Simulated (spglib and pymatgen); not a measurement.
Space group I-4m2 (No. 119); a = 14.0685 Å, b = 14.0685 Å, c = 9.7885 Å, α = 90.00°, β = 90.00°, γ = 90.00°

```tsv
atom	site	symmetry	x	y	z
K	8g	..2	0.2600	0.2600	0.0000
K	2a	-4m2	0.0000	0.0000	0.0000
Zn	8i	.m.	0.1362	0.0000	0.3621
Sn	2c	-4m2	0.0000	0.5000	0.2500
Sn	8i	.m.	0.0000	0.2228	0.2790
H	8i	.m.	0.4409	0.0000	0.1885
S	8i	.m.	0.0000	0.3565	0.1100
S	8i	.m.	0.5000	0.2213	0.0105
S	2b	-4m2	0.0000	0.0000	0.5000
S	16j	1	0.1412	0.1357	0.2210
N	2d	-4m2	0.5000	0.0000	0.2500
```

Primitive lattice vectors (Å):
```
-7.0343   7.0343   4.8943
 7.0343  -7.0343   4.8943
 7.0343   7.0343  -4.8943
```

### Question
Give the reciprocal lattice vectors (with 2π) and the volume of the Brillouin zone.

### Answer
rows in 1/Å:
```
0.0000  0.4466  0.6419
0.4466  0.0000  0.6419
0.4466  0.4466  0.0000
```

Zone volume 0.2561 Å⁻³.

### Question
Reduce the Γ-centred 4×4×4 Monkhorst–Pack mesh by symmetry and time reversal: how many points are left?

### Answer
13 of 64.

Coordinates from mp-1211906 of the Materials Project (computed, not measured). Worked out with spglib and pymatgen to 0.01 Å.
